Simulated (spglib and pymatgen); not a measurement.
Space group P-3m1 (No. 164); a = b = 6.1493 Å, c = 4.6048 Å, α = β = 90.00°, γ = 120.00°

```csv
atom,site,symmetry,x,y,z
Rb,2d,3m.,0.6667,0.3333,0.2958
Nb,1a,-3m.,0.0000,0.0000,0.0000
F,6i,.m.,0.1622,0.3244,0.2225
```

**Question.** Describe the stacking of atomic layers parallel to (001) and the surface mesh of an ideal cut.

**Answer.** Surface mesh 6.149 Å × 6.149 Å, angle 120.0°, area 32.75 Å². The stacking repeats (up to a lateral shift) every 4.605 Å. Layers (atoms within 0.1 Å grouped), per mesh:

```csv
layer,height (Å),atoms,gap to next (Å)
1,0.00,Rb,0.34
2,0.34,F3,1.02
3,1.36,Nb,1.02
4,2.39,F3,0.34
5,2.72,Rb,1.88
```

The structure is the DFT-relaxed one (GGA, GGA+U or r2SCAN) of Materials Project entry mp-8994. By spglib and pymatgen, symprec 0.01 Å.
